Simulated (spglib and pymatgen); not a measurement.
A powder of Zr4Co4Ge7 is tetragonal.

Simulated powder pattern, Mo Kα, λ = 0.71073 Å (kinematic, ideal powder, no thermal factors, no anomalous dispersion; the 18 strongest lines at most, above 1 %, up to 2θ = 45°):

```csv
2θ (°),I/Imax (%)
15.70,14
17.39,100
17.55,17
18.53,47
18.63,23
20.05,8.7
20.53,12
21.00,15
21.41,6.6
21.99,7.8
23.17,8.3
25.59,6.3
28.39,25
28.56,7.7
31.70,9.3
33.78,11
34.91,6.5
35.20,9.7
```

Index the lines and give the lattice centring and cell parameters.

Centring I, a = b = 13.1740 Å, c = 5.2047 Å, α = β = γ = 90.00°. Lines: 15.70° (002), 17.39° (431)+(501), 17.55° (440), 18.53° (312), 18.63° (600), 20.05° (402), 20.53° (332), 21.00° (422), 21.41° (541), 21.99° (550)+(710), 23.17° (701), 25.59° (651), 28.39° (433)+(503), 28.56° (732), 31.70° (004), 33.78° (10 4 0), 34.91° (772), 35.20° (10 0 2)+(862). The structure behind the pattern has space group I4/mmm (No. 139); the lines alone need not fix it.

The structure is the DFT-relaxed one (GGA, GGA+U or r2SCAN) of Materials Project entry mp-22233. (spglib and pymatgen; tolerance 0.01 Å.)
